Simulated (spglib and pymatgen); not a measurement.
```
CrPb2O5
1.0
    6.98789    -2.85311     0.00000
    6.98789     2.85311     0.00000
   -2.97130     0.00000     6.50554
Cr Pb O
2 4 10
Direct
  0.82946   0.82946   0.84055
  0.17054   0.17054   0.15945
  0.51836   0.51836   0.76561
  0.48164   0.48164   0.23439
  0.85709   0.85709   0.38915
  0.14291   0.14291   0.61085
  0.74774   0.25226   0.50000
  0.25226   0.74774   0.50000
  0.91464   0.38054   0.27098
  0.08536   0.61946   0.72902
  0.61946   0.08536   0.72902
  0.38054   0.91464   0.27098
  0.09498   0.09498   0.90881
  0.90502   0.90502   0.09119
  0.70410   0.70410   0.80073
  0.29590   0.29590   0.19927
```

Compute the reciprocal basis b1, b2, b3 (a_i·b_j = 2π δ_ij).

rows in 1/Å:
```
 0.4496  -1.1011   0.2053
 0.4496   1.1011   0.2053
 0.0000   0.0000   0.9658
```

Zone volume 0.9562 Å⁻³.

How many irreducible k-points remain of a Γ-centred 10×10×8 mesh, with time reversal?

227 of 800.

Coordinates from mp-22373 of the Materials Project (computed, not measured). (spglib and pymatgen; tolerance 0.01 Å.)
